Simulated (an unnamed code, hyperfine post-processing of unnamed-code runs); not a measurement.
# Li2MnF4: paramagnetic NMR shifts, part 2 of 2

Aim: the shifts that the unpaired electrons of Mn give to the NMR lines of 7Li and 19F in Li2MnF4 at 330 K.

DFT, r2SCAN, plane-wave PAW, default files, collinear spin, scalar-relativistic.

So far, absolute magnetization (μB): step 2 (the ferromagnetic state) 10.0.

**3. Spin flips**

Above the ordering point the moments are not free: their couplings set the Weiss constant, which scales every shift. Reversing one ion measures these couplings, and shows at once how much of each shift that ion sends.

input.yaml reads:

```yaml
crystal:
  lattice:
    - [-1.67162289, 2.89533577, 0.0]
    - [-6.68649154, 0.0, 0.0]
    - [-1.67162289, 0.96511192, 8.64501517]
  atoms:
    - { symbol: Mn, position: [0.0, 0.0, 0.0], spin: -4.3 }
    - { symbol: Mn, position: [0.0, 0.5, 0.0], spin: 4.3 }
    - { symbol: F, position: [0.1273779973, 0.063680659, 0.6178826873] }
    - { symbol: F, position: [0.1273779973, 0.563680659, 0.6178826873] }
    - { symbol: F, position: [0.6311503235, 0.3155748059, 0.1065497413] }
    - { symbol: F, position: [0.6311503235, 0.8155748059, 0.1065497413] }
    - { symbol: F, position: [0.3688496765, 0.1844251941, 0.8934502587] }
    - { symbol: F, position: [0.3688496765, 0.6844251941, 0.8934502587] }
    - { symbol: F, position: [0.8726220027, 0.436319341, 0.3821173127] }
    - { symbol: F, position: [0.8726220027, 0.936319341, 0.3821173127] }
    - { symbol: Li, position: [0.2025578706, 0.101285507, 0.3923132448] }
    - { symbol: Li, position: [0.2025578706, 0.601285507, 0.3923132448] }
    - { symbol: Li, position: [0.7974421294, 0.398714493, 0.6076867552] }
    - { symbol: Li, position: [0.7974421294, 0.898714493, 0.6076867552] }
magnetization:
  spin_polarized: true
kpoints:
  mp_grid: { grid: [7, 7, 7] }
scf:
  lower_state_search: "off"
  occupations: { method: fermi_dirac, width: 0.02 }
hamiltonian:
  xc: r2scan
output:
  efg:
    contact_densities: true
    quadrupole_moments_barn: { Mn: 0.33, Li: -0.0401 }
  forces: false
```

Command:

```sh
$ dft run input.yaml --threads 4 --pin off --max-ram 8192MiB --backend cpu --events-out ev --progress --plain --runs-dir out
```

What it wrote:

```text
[a pick of lines, long numbers rounded; other set-up, energy and force rows are left out]
[...]
atom   1  Mn V_zz =    +5.224206   η = 0.0026   by run symmetry: allowed   C_q = +41.6858 MHz
[...]
atom   2  Mn V_zz =    +5.224206   η = 0.0026   by run symmetry: allowed   C_q = +41.6858 MHz
[...]
atom   3  F  V_zz =    -0.845655   η = 0.0000   by run symmetry: allowed
[...]
atom   4  F  V_zz =    -0.845655   η = 0.0000   by run symmetry: allowed
[...]
atom   5  F  V_zz =    -3.845396   η = 0.0356   by run symmetry: allowed
[...]
atom   6  F  V_zz =    -3.845396   η = 0.0356   by run symmetry: allowed
[...]
atom   7  F  V_zz =    -3.845396   η = 0.0356   by run symmetry: allowed
[...]
atom   8  F  V_zz =    -3.845396   η = 0.0356   by run symmetry: allowed
[...]
atom   9  F  V_zz =    -0.845655   η = 0.0000   by run symmetry: allowed
[...]
atom  10  F  V_zz =    -0.845655   η = 0.0000   by run symmetry: allowed
[...]
atom  11  Li V_zz =    +0.126044   η = 0.0000   by run symmetry: allowed   C_q = -0.1222 MHz
[...]
atom  12  Li V_zz =    +0.126044   η = 0.0000   by run symmetry: allowed   C_q = -0.1222 MHz
[...]
atom  13  Li V_zz =    +0.126044   η = 0.0000   by run symmetry: allowed   C_q = -0.1222 MHz
[...]
atom  14  Li V_zz =    +0.126044   η = 0.0000   by run symmetry: allowed   C_q = -0.1222 MHz
[...]
```

It took 45 s on 4 threads of Arm Neoverse V2, shared host; peak memory 2.2 GiB.

The parallel state has -15124.5595 eV at zero smearing. Each flip reverses one ion with all its periodic images. It gives an energy and, by half the change of the contact field, the share of that set of ions in each shift at 330 K (ppm; atoms of one site can get unlike shares):

| atom reversed | energy (eV) | change (meV) | Li | F(1) | F(2) |
| --- | --- | --- | --- | --- | --- |
| Mn1 | -15124.5550 | 4.5 | 4.7 / 5.4 | 154 / 539 | 16100 / 32000 |

In mean-field theory Θ = ΔE (S + 1) / (6 S k_B): Θ = 12 K. Couplings between an ion and its own images are missing, and in this cell images lie no farther than 1.2 times the shortest distance between magnetic ions, so couplings that may matter are lost and this Θ is not relied on. Θ = 0 is used for the shifts.

**4. The ladder of functionals**

Spin transfer to the ligands hangs on how far the functional delocalises the open shell, so other levels show how much the fields depend on it.

Contact fields (T) with all moments parallel; times on 4 threads of Arm Neoverse V2, shared host. HSE06 ran on a 5×5×5 mesh, against 7×7×7 for the first row. Each level takes the cutoff that its files ask for.

| level | moment (μB) | time | Li | F(1) | F(2) |
| --- | --- | --- | --- | --- | --- |
| r2SCAN | 10.00 | 1.8 min | 0.00212 | 0.146 | 10.1 |
| PBEsol +U Mn 3 eV | 10.00 | 48 s | 0.00202 | 0.132 | 8.14 |
| LDA +U Mn 3 eV | 10.00 | 39 s | 0.00266 | 0.105 | 7.61 |
| HSE06 | 10.00 | 4.1 min | 3.2e-4 | 0.117 | 8.51 |

**5. From fields to shifts**

The shift is δ = B · g μB (S + 1) / (3 k_B (T − Θ)) with g = 2; at 330 K and Θ = 0 K one tesla gives 4749 ppm. The anisotropy is a sum over point dipoles on the Mn ions, scaled alike; on atoms bound to Mn, spin in their own p shell adds an anisotropy that this leaves out.

| site | nucleus | δ_iso (ppm) | with the calculated Θ | reduced anisotropy (ppm) | asymmetry |
| --- | --- | --- | --- | --- | --- |
| Li | 7Li | 10 | 10 | 2150 | 0.00 |
| F(1) | 19F | 693 | 720 | 2350 | 0.00 |
| F(2) | 19F | 48100 | 50000 | -4780 | 0.00 |

The reduced anisotropy is δ_zz − δ_iso, with zz the principal value farthest from δ_iso. The Weiss constant adds its own doubt: exchange couplings from semilocal functionals can miss even their sign, and a Θ lower by 100 K would lower every shift by 23 %.

7Li MAS at 9.4 T (155.6 MHz), 30 kHz, 330 K; contact and dipolar shift alone, no orbital or quadrupolar part; lines under 1.5 % of the strongest are left out. Lines of the NMR spectrum (strongest = 100):

| position (ppm) | label | intensity |
| --- | --- | --- |
| -1532.8 | Li -8 | 2.3 |
| -1339.9 | Li -7 | 7.7 |
| -1147.1 | Li -6 | 31 |
| -954.2 | Li -5 | 86 |
| -761.4 | Li -4 | 100 |
| -568.5 | Li -3 | 66 |
| -375.6 | Li -2 | 41 |
| -182.8 | Li -1 | 19 |
| 10.1 | Li centre | 32 |
| 202.9 | Li +1 | 46 |
| 395.8 | Li +2 | 21 |
| 588.7 | Li +3 | 22 |
| 781.5 | Li +4 | 39 |
| 974.4 | Li +5 | 14 |
| 1167.2 | Li +6 | 23 |
| 1360.1 | Li +7 | 24 |
| 1553.0 | Li +8 | 28 |
| 1745.8 | Li +9 | 22 |
| 1938.7 | Li +10 | 14 |
| 2131.5 | Li +11 | 7.1 |
| 2324.4 | Li +12 | 3.0 |

**6. Results**

```
spin of Mn                                   : 2.50
Weiss constant, mean field (rough, not used) : 12 K
7Li contact shift at 330 K, Θ = 0 K          : 10 ppm
19F contact shift at 330 K, Θ = 0 K          : 693, 48100 ppm
```

**Reading.** At 330 K the Mn moments shift 7Li on Li by 10 ppm, 19F on F(1) by 693 ppm and 19F on F(2) by 48100 ppm, scaled with a pure Curie law. No measured Weiss constant is at hand, and the one from single flips is too rough to scale with, so the shifts are given for a pure Curie law; each 30 K of Θ would move them by about 9 %. The flip reverses only 4 of the 6 nearest couplings; if all are alike and farther ones are small, Θ would be near 18 K, and at 330 K every shift would be 1.06 times the value at Θ = 0. The calculated Θ of 12 K would multiply them by 1.04. Over the levels shown that keep the moment, the field at Li runs from 3.2e-4 T (HSE06) to 0.00266 T (LDA +U Mn 3 eV). 2 further runs of this session (trial settings, or flips that did not finish) are not shown. All this holds only well above the ordering temperature and the strongest exchange, neither of which is computed. The orbital (chemical) shift and the pseudocontact shift from g anisotropy are not included. For anions bound to the magnetic ion the point-dipole anisotropy lacks the spin in their own p orbitals, and their lines are broad and relax fast. The dipole sum is for a spherical crystallite; bulk susceptibility, which broadens real lines, and quadrupolar couplings are left out.

[Logs are printed without paths, hosts, clocks, repeated set-up lines and the standing remarks that a program may print on its own settings, such as how far it seeks lower states.]

[Hosts, paths, dates, database ids (printed as entryN), source tags and the programs' standing remarks are cut or masked in the printed files.]
